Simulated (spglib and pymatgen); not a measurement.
# CrAsRh: one structure

A powder of CrAsRh is hexagonal.

Simulated powder pattern, Cu Kα, λ = 1.54184 Å (kinematic, ideal powder, no thermal factors, no anomalous dispersion; the 18 strongest lines at most, above 1 %, up to 2θ = 90°):

| 2θ (°) | I/Imax (%) |
|---|---|
| 15.73 | 15 |
| 23.81 | 26 |
| 27.42 | 14 |
| 36.63 | 100 |
| 40.08 | 91 |
| 42.45 | 54 |
| 48.48 | 37 |
| 48.73 | 33 |
| 49.25 | 59 |
| 66.38 | 6.7 |
| 66.58 | 26 |
| 71.18 | 23 |
| 77.68 | 8.6 |
| 78.27 | 32 |
| 82.63 | 6.0 |
| 83.00 | 8.2 |
| 85.16 | 9.4 |
| 86.54 | 6.6 |

What lattice and cell parameters give these lines?

Centring P, a = b = 6.505 Å, c = 3.738 Å, α = β = 90.00°, γ = 120.00°. Lines: 15.73° (1 0 -1 0), 23.81° (0001), 27.42° (1 1 -2 0), 36.63° (1 1 -2 1), 40.08° (2 0 -2 1), 42.45° (2 1 -3 0), 48.48° (3 0 -3 0), 48.73° (0002), 49.25° (2 1 -3 1), 66.38° (4 0 -4 0), 66.58° (2 1 -3 2), 71.18° (3 0 -3 2), 77.68° (4 1 -5 0), 78.27° (3 2 -5 1), 82.63° (4 1 -5 1), 83.00° (1 1 -2 3), 85.16° (2 0 -2 3), 86.54° (4 0 -4 2). The structure behind the pattern has space group P-62m (No. 189); the lines alone need not fix it.

Coordinates from mp-15683 of the Materials Project (computed, not measured). (spglib and pymatgen; tolerance 0.01 Å.)
